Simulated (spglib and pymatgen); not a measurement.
## K$_{2}$MoSO$_{3}$ in C2/m

```cif
data_K8Mo4O12S4
_chemical_formula_sum 'K8 Mo4 S4 O12'
_space_group_name_H-M_alt 'C2/m'
_space_group_IT_number 12
_space_group_name_Hall '-C 2y'
_cell_length_a 13.06216
_cell_length_b 6.24522
_cell_length_c 7.86555
_cell_angle_alpha 90.000
_cell_angle_beta 109.767
_cell_angle_gamma 90.000
loop_
_space_group_symop_operation_xyz
  'x, y, z'
  '-x, -y, -z'
  '-x, y, -z'
  'x, -y, z'
  'x+1/2, y+1/2, z'
  '-x+1/2, -y+1/2, -z'
  '-x+1/2, y+1/2, -z'
  'x+1/2, -y+1/2, z'
loop_
_atom_site_label
_atom_site_type_symbol
_atom_site_symmetry_multiplicity
_atom_site_Wyckoff_symbol
_atom_site_fract_x
_atom_site_fract_y
_atom_site_fract_z
_atom_site_occupancy
K1 K 4 i 0.49223 0.00000 0.20542 1
K2 K 4 i 0.17375 0.00000 0.72977 1
Mo1 Mo 4 i 0.15054 0.00000 0.20845 1
S1 S 4 i 0.32115 0.00000 0.41247 1
O1 O 4 i 0.05225 0.00000 0.32025 1
O2 O 8 j 0.13380 0.23594 0.07207 1
```

Question: Describe the stacking of atomic layers parallel to (010) and the surface mesh of an ideal cut.

Answer: Surface mesh 7.866 Å × 12.767 Å, angle 105.7°, area 96.69 Å². The stacking repeats (up to a lateral shift) every 3.123 Å. Layers (atoms within 0.1 Å grouped), per mesh:

```
layer  height (Å)         atoms  gap to next (Å)
-----  ----------  ------------  ---------------
1            0.00            O2             0.18
2            0.18            O2             1.47
3            1.65  K4 Mo2 O2 S2             1.47
```

Coordinates from mp-1104220 of the Materials Project (computed, not measured). (spglib and pymatgen; tolerance 0.01 Å.)
